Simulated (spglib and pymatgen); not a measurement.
```cif
data_Br24Cs8Rb4Y4
_chemical_formula_sum 'Cs8 Rb4 Y4 Br24'
_space_group_name_H-M_alt 'Fm-3m'
_space_group_IT_number 225
_space_group_name_Hall '-F 4 2 3'
_cell_length_a 12.17225
_cell_length_b 12.17225
_cell_length_c 12.17225
_cell_angle_alpha 90.000
_cell_angle_beta 90.000
_cell_angle_gamma 90.000
loop_
_atom_site_label
_atom_site_type_symbol
_atom_site_symmetry_multiplicity
_atom_site_Wyckoff_symbol
_atom_site_fract_x
_atom_site_fract_y
_atom_site_fract_z
_atom_site_occupancy
Cs1 Cs 8 c 0.25000 0.25000 0.25000 1
Rb1 Rb 4 b 0.50000 0.50000 0.50000 1
Y1 Y 4 a 0.00000 0.00000 0.00000 1
Br1 Br 24 e 0.00000 0.00000 0.23006 1
```

Question: List the strongest reflections for Cu Kα1 radiation (λ = 1.54056 Å).

Answer: Simulated powder pattern, Cu Kα1, λ = 1.54056 Å (kinematic, ideal powder, no thermal factors, no anomalous dispersion; the 30 strongest lines at most, above 1 %, up to 2θ = 90°):

```json
[
 {"2θ (°)": "12.59", "d (Å)": "7.028", "I/Imax (%)": "5.3", "hkl": "(111)"},
 {"2θ (°)": "14.54", "d (Å)": "6.086", "I/Imax (%)": "5.3", "hkl": "(200)"},
 {"2θ (°)": "20.62", "d (Å)": "4.304", "I/Imax (%)": "46", "hkl": "(220)"},
 {"2θ (°)": "25.33", "d (Å)": "3.514", "I/Imax (%)": "74", "hkl": "(222)"},
 {"2θ (°)": "29.33", "d (Å)": "3.043", "I/Imax (%)": "100", "hkl": "(400)"},
 {"2θ (°)": "32.02", "d (Å)": "2.793", "I/Imax (%)": "3.6", "hkl": "(331)"},
 {"2θ (°)": "32.88", "d (Å)": "2.722", "I/Imax (%)": "1.6", "hkl": "(420)"},
 {"2θ (°)": "36.12", "d (Å)": "2.485", "I/Imax (%)": "19", "hkl": "(422)"},
 {"2θ (°)": "38.39", "d (Å)": "2.343", "I/Imax (%)": "7.0", "hkl": "(511)+(333)"},
 {"2θ (°)": "41.95", "d (Å)": "2.152", "I/Imax (%)": "71", "hkl": "(440)"},
 {"2θ (°)": "47.18", "d (Å)": "1.925", "I/Imax (%)": "13", "hkl": "(620)"},
 {"2θ (°)": "49.64", "d (Å)": "1.835", "I/Imax (%)": "29", "hkl": "(622)"},
 {"2θ (°)": "52.01", "d (Å)": "1.757", "I/Imax (%)": "24", "hkl": "(444)"},
 {"2θ (°)": "53.73", "d (Å)": "1.704", "I/Imax (%)": "4.6", "hkl": "(551)+(711)"},
 {"2θ (°)": "56.53", "d (Å)": "1.627", "I/Imax (%)": "13", "hkl": "(642)"},
 {"2θ (°)": "58.17", "d (Å)": "1.585", "I/Imax (%)": "4.7", "hkl": "(731)+(553)"},
 {"2θ (°)": "60.83", "d (Å)": "1.522", "I/Imax (%)": "11", "hkl": "(800)"},
 {"2θ (°)": "62.39", "d (Å)": "1.487", "I/Imax (%)": "3.2", "hkl": "(733)"},
 {"2θ (°)": "64.95", "d (Å)": "1.435", "I/Imax (%)": "5.2", "hkl": "(660)+(822)"},
 {"2θ (°)": "66.96", "d (Å)": "1.396", "I/Imax (%)": "10", "hkl": "(662)"},
 {"2θ (°)": "68.94", "d (Å)": "1.361", "I/Imax (%)": "28", "hkl": "(840)"},
 {"2θ (°)": "70.41", "d (Å)": "1.336", "I/Imax (%)": "2.0", "hkl": "(911)+(753)"},
 {"2θ (°)": "72.83", "d (Å)": "1.298", "I/Imax (%)": "4.0", "hkl": "(664)"},
 {"2θ (°)": "76.64", "d (Å)": "1.242", "I/Imax (%)": "20", "hkl": "(844)"},
 {"2θ (°)": "78.05", "d (Å)": "1.223", "I/Imax (%)": "1.6", "hkl": "(771)+(755)"},
 {"2θ (°)": "80.38", "d (Å)": "1.194", "I/Imax (%)": "7.4", "hkl": "(10 2 0)+(862)"},
 {"2θ (°)": "81.78", "d (Å)": "1.177", "I/Imax (%)": "6.1", "hkl": "(951)+(773)"},
 {"2θ (°)": "82.24", "d (Å)": "1.171", "I/Imax (%)": "6.8", "hkl": "(10 2 2)+(666)"},
 {"2θ (°)": "85.47", "d (Å)": "1.135", "I/Imax (%)": "1.6", "hkl": "(953)"},
 {"2θ (°)": "87.77", "d (Å)": "1.111", "I/Imax (%)": "6.1", "hkl": "(10 4 2)"}
]
```

The structure is the DFT-relaxed one (GGA, GGA+U or r2SCAN) of Materials Project entry mp-1112113. Worked out with spglib and pymatgen to 0.01 Å.
